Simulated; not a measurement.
Species: sum formula ReO2F, net charge 0, triplet state. This is an excited triplet: at this geometry the singlet lies 0.31 eV lower at wB97M-V/def2-TZVPD. 
Coordinates optimised at B3LYP-D3(BJ)/def2-TZVP:
SMILES: [O]=[Re](=[O])[F]
```xyz
4

Re    -0.0344     0.0077    -0.0182
O     -1.2538    -1.1840    -0.0005
O     -0.2322     1.5175    -0.7856
F      1.6072    -0.3607     0.8502
```
Charge 0, spin multiplicity 3.

Parts of the frozen-core correlation energy in def2-SVP (hartree). Frozen orbitals: 7; correlated occupied orbitals by spin: 14 and 12; virtual: 53 and 55. UHF or UKS for open shells. Spin-orbit coupling is left out. Past Kr the def2 sets carry scalar-relativistic core potentials.

```json
[
 {"term": "reference (HF)", "value": "-326.48885"},
 {"term": "MP2 opposite-spin", "value": "-0.52408"},
 {"term": "MP2 same-spin", "value": "___"},
 {"term": "CCSD correlation", "value": "___"},
 {"term": "(T)", "value": "___"},
 {"term": "T1 diagnostic", "value": "0.074"},
 {"term": "largest doubles amplitude", "value": "0.057"},
 {"term": "<S^2> of the reference", "value": "2.455"}
]
```

Q: What belongs in the gaps?

A: 
- MP2 same-spin, value: -0.23671
- CCSD correlation, value: -0.76478
- (T), value: -0.03678
